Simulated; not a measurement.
DFT, PBE, plane waves, the program's default PAW files: Tl2CdSnTe4, atoms displaced (from the phase in space group 121, mp-570076) (CdSnTe4Tl2), 8 atoms. Basis and mesh were picked for this test and aren't claimed converged.

```
Item                                                               Value
------------------------------  ----------------------------------------
cell                            7.14, 7.14, 7.14 Å; 105.2, 105.2, 118.5°
distance to the nearest atom                              2.73 to 3.58 Å
task                                                        single point
k mesh                                                             4×4×4
hamiltonian.xc                                                       pbe
kind of files                                                        paw
scf.occupations.method                                       fermi_dirac
scf.occupations.width                                            0.05 eV
output.forces                                                       true
binding of workers (--pin)                                           off
k-point pools (--kpoint-pools)                                         1
memory maximum (--max-ram)                                          8GiB
accuracy                                                medium (default)
basis.precision                                           auto (default)
basis.xc_grid                                                2 (default)
scf.mixing.algorithm                                      auto (default)
scf.mixing.preconditioner                                 auto (default)
scf.convergence.dr2_threshold                      2.74563e-07 (default)
scf.lower_state_search                                   light (default)
k-points after symmetry                                               36
bands at the start                                                    70
electrons                                                            124
plane waves at Γ                                                    5353
cutoff (eV)                                                          420
FFT grid                                                        48×48×48
symmetry operations                                                    1
```

One run each.

All on 4 threads. Base settings, kept where nothing else is said: scf.eigensolver.kind = auto (default), scf.eigensolver.mixed_precision = false (default), scf.eigensolver.cushion = auto (default), scf.eigensolver.full_accuracy = false (default), scf.algorithm = auto (default) (scf.eigensolver.max_subspace_factor, scf.eigensolver.real_solve not set). The settings tried:
- scf.eigensolver.kind = davidson
- scf.eigensolver.kind = davidson, scf.eigensolver.max_subspace_factor = 2
- scf.eigensolver.mixed_precision = true
- scf.eigensolver.kind = davidson, scf.eigensolver.mixed_precision = true
- scf.eigensolver.kind = davidson, scf.eigensolver.cushion = true
- scf.eigensolver.full_accuracy = true
- the base settings
- scf.algorithm = density_mixing
- scf.eigensolver.kind = davidson, scf.eigensolver.max_subspace_factor = 6
- scf.eigensolver.real_solve = false
- scf.algorithm = direct_min

Problem. Name the extremes by applications of H to a band: fewest, most, and any that don't converge.

Solution. Fewest applications of H to a band, with those close behind: scf.eigensolver.real_solve = false (37550); the base settings (37705); scf.algorithm = density_mixing (37705). Most among those that reach the base run's result: scf.algorithm = direct_min (133129). All converged.

```
setting                                                                   applications of H to a band  SCF iterations (all cycles of the run, searches included)        end
------------------------------------------------------------------------  ---------------------------  ---------------------------------------------------------  ---------
scf.eigensolver.real_solve = false                                                              37550                                                          6  converged
the base settings                                                                               37705                                                          6  converged
scf.algorithm = density_mixing                                                                  37705                                                          6  converged
scf.eigensolver.kind = davidson, scf.eigensolver.mixed_precision = true                         53510                                                          6  converged
scf.eigensolver.mixed_precision = true                                                          53510                                                          6  converged
scf.eigensolver.kind = davidson, scf.eigensolver.max_subspace_factor = 6                        53709                                                          6  converged
scf.eigensolver.kind = davidson                                                                 53720                                                          6  converged
scf.eigensolver.kind = davidson, scf.eigensolver.cushion = true                                 56939                                                          6  converged
scf.eigensolver.kind = davidson, scf.eigensolver.max_subspace_factor = 2                        65012                                                          6  converged
scf.eigensolver.full_accuracy = true                                                            81760                                                          6  converged
scf.algorithm = direct_min                                                                     133129                                                          7  converged
```

An iteration's cost differs between solvers, so these counts don't give the time.

Keys are those of the program.
